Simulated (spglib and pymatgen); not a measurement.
Space group F-43m (No. 216); a = 7.1367 Å, b = 7.1367 Å, c = 7.1367 Å, α = 90.00°, β = 90.00°, γ = 90.00°

| atom | site | symmetry | x | y | z |
|---|---|---|---|---|---|
| Sm | 4a | -43m | 0.0000 | 0.0000 | 0.0000 |
| Cu | 16e | .3m | 0.3764 | 0.3764 | 0.3764 |
| Ag | 4d | -43m | 0.7500 | 0.7500 | 0.7500 |

### Question
List the strongest reflections for Ag Kα radiation (λ = 0.560885 Å).

### Answer
Simulated powder pattern, Ag Kα, λ = 0.560885 Å (kinematic, ideal powder, no thermal factors, no anomalous dispersion; the 30 strongest lines at most, above 1 %, up to 2θ = 30°):

```json
[
 {"2θ (°)": "7.81", "d (Å)": "4.120", "I/Imax (%)": "4.0", "hkl": "(111)"},
 {"2θ (°)": "9.02", "d (Å)": "3.568", "I/Imax (%)": "1.4", "hkl": "(200)"},
 {"2θ (°)": "12.76", "d (Å)": "2.523", "I/Imax (%)": "50", "hkl": "(220)"},
 {"2θ (°)": "14.98", "d (Å)": "2.152", "I/Imax (%)": "100", "hkl": "(311)"},
 {"2θ (°)": "15.65", "d (Å)": "2.060", "I/Imax (%)": "22", "hkl": "(222)"},
 {"2θ (°)": "19.73", "d (Å)": "1.637", "I/Imax (%)": "1.6", "hkl": "(331)"},
 {"2θ (°)": "22.20", "d (Å)": "1.457", "I/Imax (%)": "21", "hkl": "(422)"},
 {"2θ (°)": "23.56", "d (Å)": "1.373", "I/Imax (%)": "34", "hkl": "(511)+(333)"},
 {"2θ (°)": "25.69", "d (Å)": "1.262", "I/Imax (%)": "26", "hkl": "(440)"},
 {"2θ (°)": "26.89", "d (Å)": "1.206", "I/Imax (%)": "1.3", "hkl": "(531)"},
 {"2θ (°)": "28.78", "d (Å)": "1.128", "I/Imax (%)": "9.1", "hkl": "(620)"},
 {"2θ (°)": "29.87", "d (Å)": "1.088", "I/Imax (%)": "12", "hkl": "(533)"}
]
```

The structure is the DFT-relaxed one (GGA, GGA+U or r2SCAN) of Materials Project entry mp-867863. By spglib and pymatgen, symprec 0.01 Å.
